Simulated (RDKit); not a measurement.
Input file for RDKit: UFF on C2H8BN (SMILES BN(C)C), a point of a torsion scan.

```python
from rdkit import Chem
from rdkit.Chem import AllChem, rdDetermineBonds

blocks = [
'''12

B    -0.71774352    1.23593813    0.66653223
N    -0.10606168    0.31287090   -0.22651702
C     1.29596742    0.41430357   -0.57743111
C    -0.41214927   -1.09306044    0.01681233
H    -1.17625944    2.23326263    0.25295411
H    -1.24511161    0.79835337    1.62978605
H     1.93246249    0.03019019    0.22833361
H     1.55532195    1.45726045   -0.75816416
H     1.50582915   -0.15983243   -1.48510729
H    -1.45805987   -1.20079095    0.28988395
H    -0.23567894   -1.65345210   -0.90466492
H     0.20848240   -1.53080506    0.80857764
''',
]
mol = None
for b in blocks:
    f = Chem.MolFromXYZBlock(b)
    rdDetermineBonds.DetermineBonds(f, charge=0)
    mol = f if mol is None else Chem.CombineMols(mol, f)
Chem.SanitizeMol(mol)
print(Chem.MolToSmiles(Chem.RemoveHs(mol)))
ff = AllChem.UFFGetMoleculeForceField(mol, vdwThresh=100.0, ignoreInterfragInteractions=False)
e = ff.CalcEnergy()
print(f'UFF energy {e:.6f} kcal/mol')
```

Output:

```
BN(C)C
UFF energy 21.255854 kcal/mol
```

The run finished.

Cost: roughly 0.010 core-seconds.
